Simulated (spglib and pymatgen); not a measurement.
Space group R-3m, hexagonal axes (No. 166); a = b = 4.313 Å, c = 22.977 Å, α = β = 90.00°, γ = 120.00°

| atom | site | symmetry | x | y | z |
|---|---|---|---|---|---|
| Rb | 3a | -3m | 0.0000 | 0.0000 | 0.0000 |
| La | 3b | -3m | 0.0000 | 0.0000 | 0.5000 |
| S | 6c | 3m | 0.0000 | 0.0000 | 0.2330 |

Task: What layers does a cut along (012) meet, and what is the surface unit cell?

Result: Surface mesh 4.313 Å × 8.054 Å, angle 90.0°, area 34.74 Å². The stacking repeats (up to a lateral shift) every 3.553 Å. Layers (atoms within 0.1 Å grouped), per mesh:

```
layer  height (Å)  atoms  gap to next (Å)
-----  ----------  -----  ---------------
1            0.00      S             0.24
2            0.24      S             1.66
3            1.90  Rb La             1.66
```

The structure is the DFT-relaxed one (GGA, GGA+U or r2SCAN) of Materials Project entry mp-9361. (spglib and pymatgen; tolerance 0.01 Å.)
